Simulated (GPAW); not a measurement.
GPAW 25.7.0, DFT, PBE, plane waves, PAW datasets of gpaw-data 1.0.1: Te, long cell, atoms displaced (from the phase in space group 166, mp-1178932) (Te9), 9 atoms. Basis and mesh were picked for this test and aren't claimed converged.

| Item | Value |
|---|---|
| cell | 3.15, 3.15, 28.39 Å; 94, 94, 94° |
| distance to the nearest atom | 3.07 to 3.15 Å |
| task | scf |
| mode.name | pw |
| mode.ecut | 350 eV |
| xc | PBE |
| k mesh | 6×6×1 |
| kpts.gamma | true |
| occupations.name | fermi-dirac |
| occupations.width | 0.02 eV |
| convergence.density (electrons an electron) | 1e-05 |
| maxiter | 150 |
| parallel.kpt | 2 |
| parallel.band | 1 |
| parallel.domain | 1 |
| parallel.sl_auto | false |
| parallel.augment_grids | true |
| eigensolver.name | dav (default) |
| eigensolver.niter | 2 (default) |
| mixer.method | separate (default) |
| convergence.eigenstates (eV² an electron) | 4e-08 (default) |
| convergence.energy (eV an electron) | 0.0005 (default) |
| k-points after symmetry | 20 |
| bands | 36 |
| electrons | 54 |
| plane waves | 4195 |
| coarse grid | 14*14*125 |
| symmetry operations | 1 |

One run each.

All on 2 ranks. Base settings, kept where nothing else is said: mixer.beta = 0.05 (default), mixer.nmaxold = 5 (default), mixer.weight = 50 (default), mixer.backend = pulay (default). The settings tried:
- mixer.beta = 0.3, mixer.nmaxold = 3, mixer.weight = 1
- mixer.beta = 0.4, mixer.nmaxold = 8, mixer.weight = 1
- mixer.beta = 0.1, mixer.nmaxold = 3, mixer.weight = 1
- mixer.beta = 0.6, mixer.nmaxold = 8, mixer.weight = 1
- mixer.beta = 0.1
- mixer.beta = 0.1, mixer.nmaxold = 1
- mixer.beta = 0.2, mixer.backend = fft
- mixer.beta = 0.2, mixer.nmaxold = 8, mixer.weight = 10
- the base settings
- mixer.beta = 0.2
- mixer.nmaxold = 16, mixer.weight = 100
- mixer.beta = 0.2, mixer.backend = broyden
- mixer.backend = broyden
- mixer.beta = 0.1, mixer.nmaxold = 10

Problem. Which settings need the fewest SCF iterations, which the most, and do any fail to converge?

Solution. Fewest SCF iterations, with those close behind: mixer.beta = 0.1, mixer.nmaxold = 10 (21); mixer.nmaxold = 16, mixer.weight = 100 (23). Most among those that reach the base run's result: mixer.beta = 0.6, mixer.nmaxold = 8, mixer.weight = 1 (125). No convergence: mixer.beta = 0.2, mixer.backend = broyden (not converged within maxiter = 150); mixer.beta = 0.1, mixer.nmaxold = 3, mixer.weight = 1 (not converged within maxiter = 150); mixer.beta = 0.3, mixer.nmaxold = 3, mixer.weight = 1 (not converged within maxiter = 150); mixer.beta = 0.1, mixer.nmaxold = 1 (not converged within maxiter = 150).

```csv
setting,SCF iterations,end
"mixer.beta = 0.1, mixer.nmaxold = 10",21,converged
"mixer.nmaxold = 16, mixer.weight = 100",23,converged
"mixer.beta = 0.2, mixer.nmaxold = 8, mixer.weight = 10",29,converged
"mixer.beta = 0.4, mixer.nmaxold = 8, mixer.weight = 1",38,converged
the base settings,41,converged
mixer.beta = 0.2,60,converged
"mixer.beta = 0.2, mixer.backend = fft",61,converged
mixer.backend = broyden,64,converged
mixer.beta = 0.1,67,converged
"mixer.beta = 0.6, mixer.nmaxold = 8, mixer.weight = 1",125,converged
"mixer.beta = 0.2, mixer.backend = broyden",150,not converged
"mixer.beta = 0.1, mixer.nmaxold = 3, mixer.weight = 1",150,not converged
"mixer.beta = 0.3, mixer.nmaxold = 3, mixer.weight = 1",150,not converged
"mixer.beta = 0.1, mixer.nmaxold = 1",150,not converged
```
